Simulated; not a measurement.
Quick settings and what they miss: W2N3 (P1, 10 atoms in the cell)

Self-consistent single point.

```
CELL_PARAMETERS angstrom
      2.91940     0.00000     0.00000
     -1.45970     2.52827     0.00000
      0.00000     0.00000    15.83540
ATOMIC_POSITIONS crystal
  W  0.68537 0.35208 0.15590
  W  0.33196 0.64687 0.84109
  W  0.34659 0.68410 0.65780
  W  0.68977 0.28274 0.33893
  N  0.64202 0.32212 0.90671
  N  0.34014 0.68768 0.08888
  N  0.33530 0.67538 0.41840
  N  0.63390 0.34143 0.58404
  N  0.65196 0.35113 0.74951
  N  0.34298 0.65646 0.25876
```

Method: PBEsol, PAW files made with PBE (plane waves).

Base settings: basis.ecutwfc = 420 eV; kpoints.mp_grid.grid = 8 8 2; hamiltonian.xc = pbesol; hamiltonian.pseudopotentials = {kind: paw} (the program's default PAW files); scf.occupations.method = gaussian; scf.occupations.width = 0.1 eV.

Tight run (finer mesh or higher cutoff; not a proven limit): basis.ecutwfc: 420 eV → 590 eV; kpoints.mp_grid.grid: 8 8 2 → 11 11 3; scf.convergence.dr2_threshold: default (1e-07 eV) → 1e-09 eV. It gave Fermi level (on the code's own zero) 14.49 eV; pressure -5.71 GPa; largest force (vector length) 5.132 eV/Å.

Quick runs, as changes from the base:
- A: the base itself
- B: basis.ecutwfc: 420 eV → 250 eV; kpoints.mp_grid.grid: 8 8 2 → 1 1 1; scf.convergence.dr2_threshold: default (1e-07 eV) → 0.001 eV
- C: basis.ecutwfc: 420 eV → 250 eV; kpoints.mp_grid.grid: 8 8 2 → 6 6 6; scf.occupations.method: gaussian → cold; scf.occupations.width: 0.1 eV → 0.272 eV
- D: basis.ecutwfc: 420 eV → 335 eV; kpoints.mp_grid.grid: 8 8 2 → 6 6 6; hamiltonian.xc: pbesol → lda [LDA (PW92)]
- E: basis.ecutwfc: 420 eV → 335 eV; kpoints.mp_grid.grid: 8 8 2 → 2 2 2; hamiltonian.xc: pbesol → lda; kpoints.mp_grid.shift: default → 0.5 0.5 0.5; scf.convergence.dr2_threshold: default (1e-07 eV) → 0.0001 eV [LDA (PW92)]

Energies are extrapolated to zero smearing width, which holds to low order in the width alone.

Dashes: time of B, E, under 30 s; energy of D, E, another energy zero.

† marks runs with another functional, U, potentials or spin treatment: their distance from the tight run is not a convergence error alone.

The count of work is k-points × plane waves × bands × iterations; it is no time. Core times come from one kind of shared machine and are given to one figure; runs under 30 s give none.

Pressures in the table are the program's without its Pulay estimate, at a fixed set of plane waves; the tight run's value above holds the estimate.

The starting cell comes from a database of computed structures (which also holds hypothetical and non-ambient phases and stackings), without a prior relaxation at this level. Its atoms were displaced at random from the sites of space group no. 194. Spin polarisation is off. In the base run, with a pressure of about -6 GPa the cell is away from its equilibrium volume at this level. In the base run, forces exceed 1 eV/Å.

```
run  energy less tight (meV/atom)  pressure less tight (GPa)  largest miss in a force vector (eV/Å)  count of work / tight  core time / tight (rough)
---  ----------------------------  -------------------------  -------------------------------------  ---------------------  -------------------------
A                             2.4                      -0.30                                  0.136                   0.17                        0.2
B                          1942.1                     -24.12                                 10.235                 0.0018                          –
C                           582.2                     -39.70                                  0.302                   0.14                        0.2
D†                              –                     -10.43                                  0.458                   0.25                        0.3
E†                              –                     -11.37                                  1.228                 0.0064                          –
```

Among the runs at the tight run's level, the energy misses run from 2.4 to 1942.1 meV/atom.

Left out of this page: 1 run of the series outside the window shown, repeating another row's setting, or not comparable.

Keys are those of the program.
